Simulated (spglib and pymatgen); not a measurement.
The cell below is in an arbitrary setting: basis, origin, orientation and order of atoms are not standard.

```cif
data_BaBi3
_chemical_formula_sum 'Ba1 Bi3'
_space_group_name_H-M_alt 'P 1'
_space_group_IT_number 1
_cell_length_a 7.28664
_cell_length_b 7.28663
_cell_length_c 8.92428
_cell_angle_alpha 90.000
_cell_angle_beta 35.264
_cell_angle_gamma 60.000
loop_
_space_group_symop_operation_xyz
  'x, y, z'
loop_
_atom_site_label
_atom_site_type_symbol
_atom_site_fract_x
_atom_site_fract_y
_atom_site_fract_z
_atom_site_occupancy
Ba1 Ba 0.11734 0.00049 0.73267 1
Bi1 Bi 0.61734 0.50049 0.73267 1
Bi2 Bi 0.11734 0.50049 0.73267 1
Bi3 Bi 0.61734 0.00049 0.73267 1
```

Problem. Find the space group, the conventional cell and the occupied Wyckoff positions.

Solution. Cubic, point group m-3m, Pearson symbol cP4, Cu3Au type structure; the primitive cell holds 4 atoms. Sites, in one of the equivalent choices of origin:

Space group Pm-3m (No. 221); a = b = c = 5.1524 Å, α = β = γ = 90.00°

```csv
atom,site,symmetry,x,y,z
Ba,1a,m-3m,0.0000,0.0000,0.0000
Bi,3c,4/mm.m,0.0000,0.5000,0.5000
```

The structure is the DFT-relaxed one (GGA, GGA+U or r2SCAN) of Materials Project entry mp-23201. Worked out with spglib and pymatgen to 0.01 Å.
